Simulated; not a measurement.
**A failed many-body run on Cs2HgSe2 (Pbam)**

What is wrong with this input for Cs2HgSe2 (Pbam)?

Program: an electronic-structure code. Level of theory: Bethe-Salpeter equation with static RPA screening on PBE, plane waves, PAW; PAW set soft_1. Results are calculated unless marked as measured.

## Step 1: Set-up

Symmetry: Pbam, No. 55, orthorhombic system. The conventional cell has a = 8.185 Å, b = 10.330 Å, c = 4.711 Å, α = 90.00°, β = 90.00°, γ = 90.00°. Nearest to Cs lie 6 Se at 3.66 to 3.72 Å and 1 Cs at 3.87 Å. Nearest to Hg lie 2 Se at 2.41 Å. Nearest to Se lie 1 Hg at 2.41 Å and 6 Cs at 3.66 to 3.72 Å. Farther neighbours and most contacts between anions are not listed.

The cell and positions come from the Crystallography Open Database and are kept as given unless a step says otherwise. Spin-orbit coupling is left out unless a step names it. The default PAW set here is soft_1. Its files were made with PBE.

## Step 2: First try

Input file input.yaml:

```yaml
crystal:
  lattice:
    - [8.1849, 0.0, 0.0]
    - [0.0, 10.3302, 0.0]
    - [0.0, 0.0, 4.7112]
  atoms:
    - { symbol: Cs, position: [0.39222, 0.83311, 0.5] }
    - { symbol: Cs, position: [0.60778, 0.16689, 0.5] }
    - { symbol: Cs, position: [0.89222, 0.66689, 0.5] }
    - { symbol: Cs, position: [0.10778, 0.33311, 0.5] }
    - { symbol: Hg, position: [0.5, 0.5, 0.0] }
    - { symbol: Hg, position: [0.0, 0.0, 0.0] }
    - { symbol: Se, position: [0.23025, 0.59445, 0.0] }
    - { symbol: Se, position: [0.76975, 0.40555, 0.0] }
    - { symbol: Se, position: [0.73025, 0.90555, 0.0] }
    - { symbol: Se, position: [0.26975, 0.09445, 0.0] }
kpoints:
  mp_grid: { grid: [2, 2, 2] }
hamiltonian:
  xc: pbe
  pseudopotentials: { kind: paw, paw: { folder: soft_1 } }
scf:
  occupations: { method: fixed }
gw:
  n_empty_bands: 420
  ecut_chi: 60
  qp_bands: [v3, c3]
  qp_kpoints: band_edges
  screening: { model: contour_deformation }
  bse: { transition_bands: [v3, v1] }
```

Launch:

```sh
> dft run input.yaml --threads 2 --pin off --max-ram 92160MiB --backend cpu --events-out ev --progress --plain --runs-dir out
```

Numbers of over 12 decimals in the logs are rounded to 6 here.

Log:

```text
Error: inconsistent input (gw.bse.transition_bands): [v3, v1] must straddle the occupied bands, of which v1 is the highest — the excitonic basis needs ≥ 1 valence and ≥ 1 conduction band; widen the window across the gap
```

Wall time 0.14 s (2 threads of AMD EPYC 7R13 (Zen 3), shared host); peak memory 0.08 GiB.

Q: What is the fault?

The run ended with an error.

The program's message: “Error: inconsistent input (gw.bse.transition_bands): [v3, v1] must straddle the occupied bands, of which v1 is the highest — the excitonic basis needs ≥ 1 valence and ≥ 1 conduction band; widen the wi …”

The fault: exciton window without empty bands. An electron-hole pair needs filled and empty bands in the window.

## Step 3: A better input

Light makes an electron and a hole together. The Bethe-Salpeter equation adds their screened attraction and their exchange, in a window of bands around the gap. The screening is rebuilt for this mesh, statically, with 647 empty bands and 150 eV, which need not match the G0W0 run that gave the shift.

input.yaml, the sections that differ from step 2:

```yaml
kpoints:
  mp_grid: { grid: [2, 2, 4] }
gw:
  n_empty_bands: 647
  ecut_chi: 150
  qp_bands: [v1, c1]
  qp_kpoints: []
  bse:
    transition_bands: [v12, c7]
    qp_source: scissors
    spin: both
    broadening: 0.15
    e_max: 9
    de: 0.1
    n_excitons: 12
    scissors: 1.441
# crystal, hamiltonian, scf: as in step 2
```

Launch:

```sh
> dft run input.yaml --threads 2 --pin off --max-ram 92160MiB --backend cuda --events-out ev --progress --plain --runs-dir out --devices 1 --max-vram 13GiB
```

Log:

```text
GPUs: using 1 of 1 available (devices: 1).
[...]
device memory: the entry about to start is reckoned to put 3.6 GiB on a device that reports 46.6 GiB free (of which the cap on the GPU budget leaves the run 13.0 GiB)
GPU FFT provider: cuFFT
GPU libraries: cuBLAS 13.8.2, cuFFT 12.4.0, cuSOLVER 12.3.4
Crystal: 10 atoms, lattice volume = 398.340 Å³
Basis set: ecut = 420 eV, 7743 PW (Γ)
Bands: 84, of which v1, the nominal top of the filled ones, is band 70 counted from 1 (69 counted from 0)
Symmetry: 8 space group operations
[...]
k-points: 12 of 16
[...]
GPU buffer pool allocated for 138240 grid points (all kernels)
GPU transforms: local potential and band sums: pruned to the plane-wave sphere, on 60×72×32
[...]
SCF iter   1: F=—  HF=-72205.750035 eV  |F-HF|=—  |Δ(HF+E_count)|=         —  Δρ=4.04e-2  dr2=1.64e1  ethr=3.10e-3  ⟨swp⟩=4.7  Hψ=3071  notcnv=0  defer=118
[...]
no quasiparticle row is asked (gw.qp_kpoints: []): no self-energy is formed
--- BSE, the full Hamiltonian: transition bands 59..77 (1-based), QP source scissors Δ = 1.4410 eV, η = 0.1500 eV ---
  direct gap over the transition bands E_g = 3.4717 eV
  independent-particle ε₂ (isotropic): the first peak in photon energy that reaches 0.5 of the largest value on the photon grid stands at 4.8000 eV
  singlet: D = 1488 transitions (at most N_k N_v N_c = 16·12·8), matrices of 4.45 MB by symmetry, their asymmetry as assembled 1.15e-17
    solver: dense (1488 poles)
    ε₂ (isotropic): the first peak in photon energy that reaches 0.5 of the largest value on the photon grid stands at 4.0000 eV
    lowest excitons Ω (binding E_g − Ω): Ω1 = 2.8283 eV (0.6435 eV) Ω2 = 2.8510 eV (0.6208 eV) Ω3 = 2.9709 eV (0.5009 eV)
  triplet (exchange-off; dark — its exciton energies are the physical product): D = 1488 transitions (at most N_k N_v N_c = 16·12·8), matrices of 4.45 MB by symmetry, their asymmetry as assembled 1.02e-17
    solver: dense (1488 poles)
[...]
[key lines of the parts left out:]
SCF converged after 10 iterations
Free energy (F): -72199.938719 eV
Fermi energy:    5.173163 eV
```

Elapsed: 71 s, on 1 × NVIDIA H100 80GB HBM3 (shared by 6 runs) with 2 threads; peak memory 3.7 GiB.

Reading the cycles: dr2 is the Hartree energy of the density residual (eV), the measure of convergence; HF is the Harris–Foulkes estimate of the energy, which meets the free energy F at convergence.

This step gave:

```yaml
rpa_eps_infinity_on_this_mesh_eigenvalues: 3.316, 3.605, 4.576
lowest_singlet_exciton: 2.828 eV
binding_of_the_lowest_state_below_the_direct_gap: 0.6435 eV
first_strong_exciton_over_a_fiftieth_of_the_strongest_listed: 3.208 eV
direct_gap_of_the_transition_levels: 3.472 eV
transitions_in_the_window: 1488
lowest_triplet_exciton: 2.619 eV
triplet_binding: 0.8531 eV
```

The binding is 1.1 times the screened Coulomb term of one mesh cell (0.59 eV), so it is not shown settled.

The lowest singlet stands at 2.828 eV, 0.643 eV under the least direct gap on its mesh.

## Step 4: Outcome

- first try: refused after 0.14 s
- better run: lowest singlet 2.83 eV (2×2×4 mesh, bands v12 to c7, scissors 1.441 eV, screening to 150 eV, broadening 0.15 eV)

**Reading.** Without the fault the step runs. The lowest singlet lies at 2.828 eV, 0.643 eV below the direct gap of 3.472 eV; it is dark (under 2 % of the strongest listed), and the first strong state is at 3.208 eV. The many-body steps are scalar-relativistic: spin-orbit coupling is not in them.

[Paths, hosts, dates, memory and timing lines, banners, echoed tables and standing remarks are left out of the program output.]

[Logs are printed without paths, hosts, clocks, repeated set-up lines and the standing remarks that a program may print on its own settings, such as how far it seeks lower states.]

[Runs of the session that timed out or met a known fault of the program may be left out.]

[Cells called generated may have been cut or substituted from an entry of the Crystallography Open Database or the Materials Project.]

[Hosts, paths, dates, database ids (printed as entryN), source tags and the programs' standing remarks are cut or masked in the printed files.]
